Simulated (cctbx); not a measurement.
## Absolute structure of NaGeCl3

Space group R3m (no. 160), a = 7.1420 Å, b = 7.1420 Å, c = 8.9030 Å, α = 90.00°, β = 90.00°, γ = 120.00°.

| atom | mult. | x | y | z | Ueq (Å²) |
| --- | --- | --- | --- | --- | --- |
| Ge1 | 3 | 1/3 | 2/3 | 0.1792 | 0.0279 |
| Cl1 | 9 | 0.6373 | 0.8186 | 0.3141 | 0.0321 |
| Na1 | 3 | 1/3 | 2/3 | 0.6656 | 0.0295 |

The model was made for the exercise: a known structure type with other elements put in, its volume estimated, not relaxed; displacement parameters are assumed.

Data sets are simulated with cctbx and refined with Bijvoet mates kept apart; Flack x is then fitted as the share of an inverted twin with the atoms fixed, Hooft y from the Bijvoet differences. The group is acentric but holds improper operations, so there is an absolute structure (orientation) and no hand.

Untwinned crystal. What Flack and Hooft values should come out?

```csv
λ (Å),extinction (unmodelled),d min (Å),top counts,error (%),model,R1,Flack x,s.u.,Hooft y,s.u.,pairs
0.71073,0.1,0.77,5000,1.5,as given,0.0156,0.018,0.019,-0.004,0.020,124
0.71073,0.1,0.77,5000,1.5,inverted,0.0562,0.98,0.02,1.022,0.020,124
1.54184,0,0.83,40000,1.5,as given,0.0060,0.02,0.03,0.021,0.023,99
```

With Mo Kα, x is within 3 s.u. of 0, so the absolute structure is right. With Cu Kα, x is within 3 s.u. of 0, so the absolute structure is right. Inverting the model turns x into about 1 − x.

A further crystal gives:

| λ (Å) | extinction (unmodelled) | d min (Å) | top counts | error (%) | model | R1 | Flack x | s.u. | Hooft y | s.u. | pairs |
| --- | --- | --- | --- | --- | --- | --- | --- | --- | --- | --- | --- |
| 0.6889 | 0.3 | 0.7 | 40000 | 4 | as given | 0.0354 | 0.502 | 0.009 | 0.509 | 0.009 | 159 |

**Question.** What is it?

It was simulated as an inversion twin with a fraction 0.5 of the inverted domain. Flack x is over 3 s.u. from both 0 and 1 and reads that fraction.

Wall times in the study that this comes from, which may hold more runs than are used here (cctbx, NaGeCl3), all on 1 thread of Arm Neoverse V2, shared host:

| run | runs | wall time |
| --- | --- | --- |
| simulated reflections | 3 | 0.27 to 0.29 s each |
| refinement | 3 | 0.45 to 0.46 s each |
| refinement (altered settings) | 1 | 0.42 s |

[Logs are printed without paths, hosts, clocks, repeated set-up lines and the standing remarks that a program may print on its own settings, such as how far it seeks lower states.]
